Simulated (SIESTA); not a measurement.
**Input and output of a self-consistent single point for K2YTlF6 (P1, 10 atoms in the cell) (SIESTA)**

Method: GGA PBEsol, numerical atomic orbitals DZP, PseudoDojo PBEsol standard norm-conserving potentials (rewritten from UPF to PSML) (SIESTA).

The input file:

```
# files in the folder: K.psml Y.psml Tl.psml F.psml (PseudoDojo PBEsol standard)
SystemName  K2YTlF6
SystemLabel K2YTlF6

NumberOfAtoms                10
NumberOfSpecies              4
%block ChemicalSpeciesLabel
  1 19 K
  2 39 Y
  3 81 Tl
  4 9 F
%endblock ChemicalSpeciesLabel
LatticeConstant              1.0 Bohr
%block LatticeVectors
     0.000000000    9.115849853    9.115849853
     9.115849853    0.000000000    9.115849853
     9.115849853    9.115849853    0.000000000
%endblock LatticeVectors
AtomicCoordinatesFormat      Ang
%block AtomicCoordinatesAndAtomicSpecies
     7.222376847    7.247268171    7.149241699  1
     2.343006821    2.411998239    2.390184563  1
    -0.020130135    0.021437412    0.004442812  2
     4.781194013    4.794845650    4.864459351  3
     2.189423493    4.776162686    4.720996565  4
     7.550812079    4.789495945    4.811203495  4
     4.791348323    2.263282226    4.911477904  4
     4.907285935    7.462718017    4.865462722  4
     4.840465273    4.781372498    2.292404110  4
     4.809322174    4.866523980    7.405236425  4
%endblock AtomicCoordinatesAndAtomicSpecies

XC.functional                GGA
XC.authors                   PBEsol
PAO.BasisSize                DZP
PAO.EnergyShift              0.005 Ry
MeshCutoff                   400 Ry
%block kgrid.MonkhorstPack
    3   0   0  0.5
    0   3   0  0.5
    0   0   3  0.5
%endblock kgrid.MonkhorstPack
OccupationFunction           FD
ElectronicTemperature        10 K

MaxSCFIterations             150
SCF.Mixer.Method             Pulay
SCF.Mixer.Weight             0.1
SCF.Mixer.History            8
SCF.DM.Tolerance             1.0E-05
Diag.ParallelOverK           true
WriteForces                  true
```

Output (repeated stretches shortened):

```
reinit: Reading from file input.fdf

reinit: System Name: K2YTlF6
reinit: System Label: K2YTlF6

coor:   Atomic-coordinates input format  =     Cartesian coordinates
coor:                                          (in Angstroms)

siesta: Atomic coordinates (Bohr) and species
siesta:     13.64831  13.69535  13.51011  1        1
siesta:      4.42764   4.55802   4.51679  1        2
siesta:     -0.03804   0.04051   0.00840  2        3
siesta:      9.03515   9.06095   9.19250  3        4
siesta:      4.13741   9.02564   8.92139  4        5
siesta:     14.26897   9.05084   9.09186  4        6
siesta:      9.05434   4.27698   9.28135  4        7
siesta:      9.27343  14.10249   9.19439  4        8
siesta:      9.14715   9.03548   4.33202  4        9
siesta:      9.08830   9.19640  13.99387  4       10

siesta: System type = bulk

initatomlists: Number of atoms, orbitals, and projectors:     10   133   150

siesta: ******************** Simulation parameters ****************************
redata: Spin configuration                          = none
redata: Time-Reversal Symmetry                      = T
redata: Number of Atomic Species                    =        4
redata: Mesh Cutoff                                 =   400.0000 Ry
redata: Net charge of the system                    =     0.0000 |e|
redata: Min. number of SCF Iter                     =        0
redata: Max. number of SCF Iter                     =      150
redata: SCF convergence failure will abort job
redata: SCF mix quantity                            = Hamiltonian
redata: Mix DM or H after convergence               =   F
redata: Recompute H after scf cycle                 =   F
redata: Mix DM in first SCF step                    =   T
redata: No kicks to SCF
redata: DM Mixing Weight for Kicks                  =     0.5000
redata: Require Harris convergence for SCF          =   F
redata: Harris energy tolerance for SCF             =     0.000100 eV
   [... lines left out ...]
diag: Parallel distribution                         =     1 x     1
diag: Used triangular part                          = Lower
diag: Absolute tolerance                            =  0.100E-15
diag: Orthogonalization factor                      =  0.100E-05
diag: Memory factor                                 =  1.0000

superc: Internal auxiliary supercell:     5 x     5 x     5  =     125
superc: Number of atoms, orbitals, and projectors:   1250  16625  18750

                        Single-point calculation

superc: Internal auxiliary supercell:     5 x     5 x     5  =     125
superc: Number of atoms, orbitals, and projectors:   1250  16625  18750

outcell: Unit cell vectors (Ang):
        0.000000    4.823900    4.823900
        4.823900    0.000000    4.823900
        4.823900    4.823900    0.000000

outcell: Cell vector modules (Ang)   :    6.822025    6.822025    6.822025
outcell: Cell angles (23,13,12) (deg):     60.0000     60.0000     60.0000
outcell: Cell volume (Ang**3)        :    224.5044
new_DM -- step:     1
Initializing Density Matrix...

Attempting to read DM from file... Failed...
DM filled with atomic data:

InitMesh: MESH = 72 x 72 x 72 = 373248
InitMesh: Mesh cutoff (required, used) =   400.000   461.776 Ry

stepf: Fermi-Dirac step function
        iscf     Eharris(eV)        E_KS(eV)     FreeEng(eV)     dDmax    Ef(eV) dHmax(eV)
   scf:    1    -8416.267206    -8410.712906    -8410.712906  1.669310 -5.650043  7.392612
   scf:    2    -8415.146782    -8413.040302    -8413.040302  0.062766 -5.890797  5.490259
   scf:    3    -8416.243540    -8415.820822    -8415.820822  0.209248 -6.608574  0.997818
   scf:    4    -8412.467974    -8414.750327    -8414.750327  0.145492 -6.171015  3.448904
   scf:    5    -8416.529168    -8415.865353    -8415.865353  0.094603 -6.482114  0.868672
   scf:    6    -8415.928192    -8415.898883    -8415.898883  0.007724 -6.568289  0.616302
   [... 3 lines left out ...]
   scf:   10    -8415.936419    -8415.936151    -8415.936151  0.003249 -6.610121  0.003700
   scf:   11    -8415.936150    -8415.936150    -8415.936150  0.000110 -6.610831  0.004361
   scf:   12    -8415.936152    -8415.936151    -8415.936151  0.000080 -6.610480  0.002574
   scf:   13    -8415.936152    -8415.936152    -8415.936152  0.000082 -6.611238  0.000194
   scf:   14    -8415.936152    -8415.936152    -8415.936152  0.000004 -6.611172  0.000046
SCF Convergence by DM+H criterion
max |DM_out - DM_in|         :     0.0000042555
max |H_out - H_in|      (eV) :     0.0000458736
SCF cycle converged after 14 iterations

Using DM_out to compute the final energy and forces

siesta: E_KS(eV) =            -8415.9362

siesta: E_KS - E_eggbox =     -8415.9362

siesta: Atomic forces (eV/Ang):
     1   -0.061018    0.002994   -0.040979
     2   -0.005069    0.058839    0.056017
     3    1.070820   -0.125160    0.153724
     4    0.085583    0.236260   -0.169110
     5   -0.423565    0.097896    0.068740
     6   -0.681323   -0.020712    0.017161
     7    0.034283   -0.932376    0.078392
     8   -0.031612    0.581013   -0.031063
     9    0.048501    0.089849   -1.128211
    10   -0.033411    0.010620    0.993618
   Tot    0.003189   -0.000778   -0.001710
   Max    1.128211
   Res    0.425690    sqrt( Sum f_i^2 / 3N )
   Max    1.128211    constrained

Stress tensor Voigt[x,y,z,yz,xz,xy] (kbar):       11.28       28.57       32.81       -0.77       -0.57       -2.29
(Free)E + p*V (eV/cell)    -8419.3301
Target enthalpy (eV/cell)    -8415.9362

siesta: Program's energy decomposition (eV):
siesta: Ebs     =     -1487.760056
siesta: Eions   =     13221.985827
siesta: Ena     =      2756.082359
siesta: Ekin    =      4358.371743
siesta: Enl     =      -371.831211
siesta: Eso     =         0.000000
siesta: Edftu   =         0.000000
siesta: DEna    =        23.242031
siesta: DUscf   =         2.770660
siesta: DUext   =         0.000000
siesta: Ex      =     -1826.518520
siesta: Ec      =      -136.067386
siesta: Exc     =     -1962.585906
siesta: Eharris =     -8415.936152
siesta: Etot    =     -8415.936152
siesta: FreeEng =     -8415.936152

siesta: Atomic forces (eV/Ang):
siesta:      1   -0.061018    0.002994   -0.040979
siesta:      2   -0.005069    0.058839    0.056017
siesta:      3    1.070820   -0.125160    0.153724
siesta:      4    0.085583    0.236260   -0.169110
siesta:      5   -0.423565    0.097896    0.068740
siesta:      6   -0.681323   -0.020712    0.017161
siesta:      7    0.034283   -0.932376    0.078392
siesta:      8   -0.031612    0.581013   -0.031063
siesta:      9    0.048501    0.089849   -1.128211
siesta:     10   -0.033411    0.010620    0.993618
siesta: ----------------------------------------
siesta:    Tot    0.003189   -0.000778   -0.001710

siesta: Stress tensor (static) (eV/Ang**3):
siesta:     0.007042   -0.001432   -0.000354
siesta:    -0.001432    0.017835   -0.000480
siesta:    -0.000354   -0.000480    0.020475

siesta: Cell volume =        224.504414 Ang**3

siesta: Pressure (static):
siesta:                Solid            Molecule  Units
siesta:          -0.00016465         -0.00020902  Ry/Bohr**3
siesta:          -0.01511739         -0.01919164  eV/Ang**3
siesta:         -24.22073670        -30.74839627  kBar
```

The run converged in 14 iterations.

The starting cell comes from a database of computed structures (which also holds hypothetical and non-ambient phases and stackings), without a prior relaxation at this level. Its atoms were displaced at random from the sites of space group no. 225. Values carry the incompleteness of an atom-centred basis. Forces in this geometry exceed 1 eV/Å.

Cost on one core of a shared machine: roughly 80 s.
